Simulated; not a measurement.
Output of an unnamed-code run (abridged):

```
WARN dft: RAYON_NUM_THREADS=1 ignored (pool sized by the plan → 1); use --threads N
Pseudopotentials: kind: paw
Pseudopotential: B, paw, valence charge 3
Pseudopotential: N, paw, valence charge 5
Crystal: 2 atoms, lattice volume = 12.633 Å³
Basis set: ecut = 420 eV, 259 PW (Γ), exchange–correlation on 36×36×36 points (8 copies of the dense FFT grid, shifted against one another)
Bands: 8, of which v1, the nominal top of the filled ones, is band 4 counted from 1 (3 counted from 0)
Symmetry: 24 space group operations
Space group: F-43m (ITA 216), of the structure as read, at distance tolerance 2.3e-5 Å
k-points: 29 of 512 (time reversal used)
PAW frozen core: B, regenerated for the run's functional, and the local potential with it
PAW frozen core: N, regenerated for the run's functional, and the local potential with it
Initial density: superposition of atomic densities (chi_scale 0.1, normalization cell, long waves kept (reshape's long-wave potential 0.00 eV rms))
Initial wavefunctions: pseudopotential atomic-orbital guess
Eigensolver: davidson
Functional: x = pbesol(κ = 0.804, μ = 0.12345679012345678), c = pbesol(β = 0.046)
SCF iter   1: F=—  HF=-534.297978 eV  |F-HF|=—  |Δ(HF+E_count)|=         —  Δρ=1.26e-1  dr2=1.64e0  ethr=3.10e-3  ⟨swp⟩=3.8  Hψ=1317  notcnv=0  defer=47
all-band conjugate gradients solve this SCF's bands
preconditioner: auto → none
SCF iter   2: F=—  HF=-533.821766 eV  |F-HF|=—  |Δ(HF+E_count)|=   4.76e-1  Δρ=5.99e-2  dr2=2.46e-1  ethr=3.10e-3  ⟨swp⟩=2.1  Hψ=672  notcnv=0  defer=15
SCF iter   3: F=—  HF=-533.768582 eV  |F-HF|=—  |Δ(HF+E_count)|=   5.32e-2  Δρ=2.14e-2  dr2=3.42e-2  ethr=3.08e-3  ⟨swp⟩=3.0  Hψ=386  notcnv=0  defer=48
SCF iter   4: F=—  HF=-533.762814 eV  |F-HF|=—  |Δ(HF+E_count)|=   5.77e-3  Δρ=3.20e-3  dr2=5.50e-4  ethr=4.28e-4  ⟨swp⟩=3.0  Hψ=392  notcnv=0  defer=52
SCF iter   5: F=—  HF=-533.762898 eV  |F-HF|=—  |Δ(HF+E_count)|=   8.34e-5  Δρ=2.54e-4  dr2=2.84e-6  ethr=6.88e-6  ⟨swp⟩=2.3  Hψ=313  notcnv=0  defer=52
SCF iter   6: F=—  HF=-533.762899 eV  |F-HF|=—  |Δ(HF+E_count)|=   1.34e-6  Δρ=2.27e-5  dr2=1.57e-8  ethr=1.25e-9  ⟨swp⟩=4.3  Hψ=1271  notcnv=0
SCF iter   7: F=-533.762899 eV  HF=-533.762899 eV  |F-HF|=1.84e-10  |Δ(HF+E_count)|=   1.35e-8  Δρ=2.36e-6  dr2=4.22e-10  ethr=1.96e-10  ⟨swp⟩=2.0  Hψ=795  notcnv=0
SCF 1 converged in 7 iterations: F = -533.762899 eV  dr2 = 4.22e-10
SCF converged after 7 iterations
Free energy (F): -533.762899 eV
Harris-Foulkes:  -533.762899 eV  (|F-HF|=1.84e-10)
Internal energy: -533.762899 eV  (E = F + TS)
E sigma→0 (E₀):  -533.762899 eV
Fermi energy:    10.072829 eV
--- Per-component energies (eV) ---
  E_band       = 20.052968
  E_kinetic    = 179.104852
  E_local      = -164.873570  (includes V_loc(G=0)·N_el)
  E_nonlocal   = 42.090618
  E_hartree    = 50.102710
  E_xc         = -91.454282
  E_vxc        = -113.471572  (∫ρ·V_xc dr)
  E_paw        = -198.347910  (= ΣΔE_a)
  E_vpaw       = -23.003505  (= ΣTr[D̂ρ^β])
  E_aug_tail   = 0.000863  (compensation charges beyond the density's cutoff)
  E_ewald      = -350.428991
  E_core_change = 0.042810  (= ΣΔE_core)
  E_smearing   = -0.000000  (= −TS)
  E_closure    = -0.000000  (closes the sum)
  Σ components = -533.762899   (vs F -533.762899, Δ=0.00e0)
--- Forces (eV/Å), atoms counted from 1 ---
  atom   1  B     -0.00000000     0.00000000     0.00000000
  atom   2  N      0.00000000     0.00000000     0.00000000
  max |Σ_I F_I| component: 5.18e-16 eV/Å
--- Stress (GPa, compression-positive) ---
      -25.298825      -0.000000      -0.000000
        0.000000     -25.298825       0.000000
       -0.000000       0.000000     -25.298825
  P = ⅓ Tr σ = -25.2988 GPa (-252.988 kbar)
  The stress holds the Pulay correction. Without it, at fixed plane waves, as pw.x and ABINIT print it: P = -25.9207 GPa
--- Band table (eV; the first three rows and the last of 29) ---
  k-point 0: bands = ["-9.4338", "10.0728", "10.0728", "10.0728", "18.5214", "18.5214", "18.5214", "19.2522"]
  k-point 1: bands = ["-9.0732", "8.2647", "9.7168", "9.7168", "18.6587", "19.0530", "19.0530", "20.5922"]
  k-point 2: bands = ["-8.0291", "4.8185", "9.0140", "9.0140", "18.9411", "19.9489", "19.9489", "22.6900"]
  k-point 28: bands = ["-3.9171", "2.7574", "3.5197", "3.9495", "19.2272", "22.5223", "23.6970", "23.9875"]
```

The structure:

```xyz
2
Lattice="0.0000 1.8485 1.8485 1.8485 0.0000 1.8485 1.8485 1.8485 0.0000" Properties=species:S:1:pos:R:3 pbc="T T T"
B      0.0000     0.0000     0.0000
N      2.7728     2.7728     2.7728
```

Q: Write an input that gives this output.

A: Other spellings and defaults could give the same log, and not every line can be read from it. The input that was run (DFT, PBEsol, plane waves, PAW files made with PBE):

Input for the unnamed code:
```yaml
crystal:
  lattice:
    - [0.000000, 1.848535, 1.848535]
    - [1.848535, 0.000000, 1.848535]
    - [1.848535, 1.848535, 0.000000]
  atoms:
    - { symbol: B, position_ang: [0.000000, 0.000000, 0.000000] }
    - { symbol: N, position_ang: [2.772803, 2.772803, 2.772803] }
basis:
  ecutwfc: 420.0
kpoints:
  mp_grid:
    grid: [8, 8, 8]
hamiltonian:
  xc: pbesol
  pseudopotentials:
    paw: { folder: ./paw }
    kind: paw
scf:
  occupations:
    method: fixed
output:
  forces: true
  eigenvalues: true
  stress: true
```

The starting cell comes from a database of computed structures (which also holds hypothetical and non-ambient phases and stackings), without a prior relaxation at this level. Its lattice was rescaled by a random factor within 2.5 % of one. With a pressure of about -25 GPa the cell is away from its equilibrium volume at this level. The unnamed code's pressure includes its estimate of the finite-basis (Pulay) stress. Without the estimate this run gives -25.92 GPa.

The unnamed code is an electronic-structure program.
